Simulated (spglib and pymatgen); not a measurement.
Simulated powder pattern, Cu Kα1, λ = 1.54056 Å (kinematic, ideal powder, no thermal factors, no anomalous dispersion; the 14 strongest lines at most, above 1 %, up to 2θ = 90°):

```tsv
2θ (°)	I/Imax (%)
17.19	38
19.88	24
28.25	100
33.26	9.2
34.79	45
40.38	43
45.40	17
50.01	35
53.28	7.9
58.44	24
62.36	9.6
66.15	22
69.83	11
80.44	22
```

Question: Which structure gives this pattern?
(A) Rb2MnAgF6, Fm-3m (No. 225), a = b = c = 8.7738 Å, α = β = γ = 90.00°
(B) Cs2KMn3F12, C2/c (No. 15), a = 13.4278 Å, b = 7.7482 Å, c = 12.9644 Å, α = γ = 90.00°, β = 108.86°
(C) CsRbMnF6, F-43m (No. 216), a = b = c = 8.9267 Å, α = β = γ = 90.00°
(D) Cs2RbIrF6, Fm-3m (No. 225), a = b = c = 9.4494 Å, α = β = γ = 90.00°

Answer: C, CsRbMnF6, F-43m (No. 216), a = b = c = 8.9267 Å, α = β = γ = 90.00°

Other candidates: Rb2MnAgF6, DFT-relaxed, Materials Project mp-1110606; Cs2KMn3F12, DFT-relaxed, Materials Project mp-572298; Cs2RbIrF6, DFT-relaxed, Materials Project mp-1111965.

Structure: Materials Project mp-1228944, relaxed with DFT. (spglib and pymatgen; tolerance 0.01 Å.)
